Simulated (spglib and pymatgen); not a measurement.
## Na2CdCl4 in Pbam

Space group Pbam (No. 55); a = 7.0048 Å, b = 11.9426 Å, c = 3.9302 Å, α = β = γ = 90.00°

```
atom  site  symmetry       x       y       z
----  ----  --------  ------  ------  ------
Na      4h       ..m  0.4120  0.1835  0.5000
Cd      2a     ..2/m  0.0000  0.0000  0.0000
Cl      4h       ..m  0.2520  0.4562  0.5000
Cl      4g       ..m  0.1260  0.2044  0.0000
```

All Na atoms are moved by 0.15 Å along [111], the rest is kept.

Question: What space group results, and how do the sites split?

Answer: Triclinic, point group 1 (order 1, from 8), Pearson symbol aP14. Sites in one of the equivalent settings:

Space group P1 (No. 1); a = 3.930 Å, b = 7.005 Å, c = 11.943 Å, α = 90.00°, β = 90.00°, γ = 90.00°

| atom | site | symmetry | x | y | z |
|---|---|---|---|---|---|
| Na | 1a | 1 | 0.5104 | 0.0984 | 0.6939 |
| Na | 1a | 1 | 0.5104 | 0.9224 | 0.3269 |
| Na | 1a | 1 | 0.5104 | 0.5984 | 0.8269 |
| Na | 1a | 1 | 0.5104 | 0.4224 | 0.1939 |
| Cd | 1a | 1 | 0.0000 | 0.5000 | 0.5000 |
| Cd | 1a | 1 | 0.0000 | 0.0000 | 0.0000 |
| Cl | 1a | 1 | 0.5000 | 0.7480 | 0.5438 |
| Cl | 1a | 1 | 0.5000 | 0.2520 | 0.4562 |
| Cl | 1a | 1 | 0.5000 | 0.2480 | 0.9562 |
| Cl | 1a | 1 | 0.5000 | 0.7520 | 0.0438 |
| Cl | 1a | 1 | 0.0000 | 0.1260 | 0.2044 |
| Cl | 1a | 1 | 0.0000 | 0.8740 | 0.7956 |
| Cl | 1a | 1 | 0.0000 | 0.6260 | 0.2956 |
| Cl | 1a | 1 | 0.0000 | 0.3740 | 0.7044 |

The structure is the DFT-relaxed one (GGA, GGA+U or r2SCAN) of Materials Project entry mp-28658. (spglib and pymatgen; tolerance 0.01 Å.)
